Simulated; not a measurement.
# Effort and miss along a sweep of kpoints.mp_grid.grid: MgGa₂ (Fd-3m, 6 atoms in the cell)

```
MgGa2
1.0
    0.00000     3.65297     3.65297
    3.65297     0.00000     3.65297
    3.65297     3.65297     0.00000
Ga Mg
4 2
Direct
  0.12500   0.12500   0.12500
  0.62500   0.12500   0.12500
  0.12500   0.62500   0.12500
  0.12500   0.12500   0.62500
  0.75000   0.75000   0.75000
  0.50000   0.50000   0.50000
```

Method: PBE (plane waves, PAW).

Base settings: kpoints.mp_grid.grid = 8 8 8; hamiltonian.xc = pbe; hamiltonian.pseudopotentials = {kind: paw} (the program's default PAW files); scf.occupations.method = fermi_dirac; scf.occupations.width = 0.0073 Ry.

Misses are taken against the tightest run, 19 19 19, which need not be fully converged itself. The energy is the free energy per atom.

The count of work is k-points × plane waves × bands × iterations; it is no time, and leaves out set-up, grids and terms that scale otherwise. 

The starting cell was generated: these elements placed on a structure prototype, without a prior relaxation; it need not be a known phase or ordering of this composition. In the base run, with a pressure of about 13 GPa the cell is away from its equilibrium volume at this level. The program's pressure includes its estimate of the finite-basis (Pulay) stress.

```tsv
kpoints.mp_grid.grid	energy less reference (meV/atom)	pressure less reference (GPa)	count of work / reference
1 1 1	1118.24	11.86	0.0052
2 2 2	-54.73	-1.04	0.014
3 3 3	240.45	-1.12	0.018
4 4 4	-10.55	0.40	0.036
5 5 5	-12.67	-0.30	0.045
6 6 6	17.63	-0.20	0.073
8 8 8	-1.08	-0.02	0.15
9 9 9	-0.48	-0.05	0.16
10 10 10	0.93	0.01	0.21
12 12 12	-1.18	0.00	0.33
15 15 15	-0.43	0.00	0.55
19 19 19	0.00	0.00	1.0
```

Coarsest setting among those run that, with all tighter ones, holds the energy within 20 meV/atom of the reference: 4 4 4, off by 11 meV/atom; it needs 0.036 of the reference's count of work.

Coarsest setting among those run that, with all tighter ones, holds the energy within 5 meV/atom of the reference: 8 8 8, off by 1.1 meV/atom; it needs 0.15 of the reference's count of work.

The step from 3 3 3 to 6 6 6: it takes the miss in the energy from 240 to 18 meV/atom, for 4.0 times the count of work.

Keys are those of the program.
